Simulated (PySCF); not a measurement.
Gas-phase reaction: 3 AlH₃ + 2 CH₄ + 2 C₂H₂ (acetylene) ⇌ 3 AlH(CH₃)₂

Energies from PySCF, thermal terms from the rigid-rotor harmonic-oscillator model, ideal gas at 1 bar. † marks an energy on the PBE0/def2-TZVP geometry and frequencies. CCSD(T) freezes the core. All species are closed-shell singlets. B3LYP is the form with VWN-RPA correlation. Methyl groups turn as free rotors in AlH(CH₃)₂. AlH₃, AlH(CH₃)₂: computed as isolated molecules; such fragments, hydroxides, amides, oligomers or adducts are transient or little studied in the gas. CCSD(T) isn't extrapolated to the basis-set limit; its ΔH°(298 K) is -643.8 kJ in def2-SVP and -678.9 kJ in def2-TZVPP. The harmonic model lacks anharmonicity and excited electronic states, which grow with temperature; levels with a mode under 35 cm⁻¹ are left out.

ΔH° and ΔS° at 298 K: B3LYP/def2-TZVP† -648 kJ, -462 J/K; BLYP/def2-TZVP† -600 kJ, -462 J/K; CCSD(T)/def2-SVP† -644 kJ, -462 J/K.

Task: With the heat capacities included, give log10 K (1 bar) at 500, 600, 1200, 2000, 2500 K from B3LYP/def2-TZVP†, BLYP/def2-TZVP†, CCSD(T)/def2-SVP†.

Result: 
```csv
T (K),B3LYP/def2-TZVP†,BLYP/def2-TZVP†,CCSD(T)/def2-SVP†
500,43.5,38.4,43.0
600,32.2,28.0,31.8
1200,3.9,1.8,3.7
2000,-7.2,-8.5,-7.3
2500,-10.4,-11.5,-10.5
```
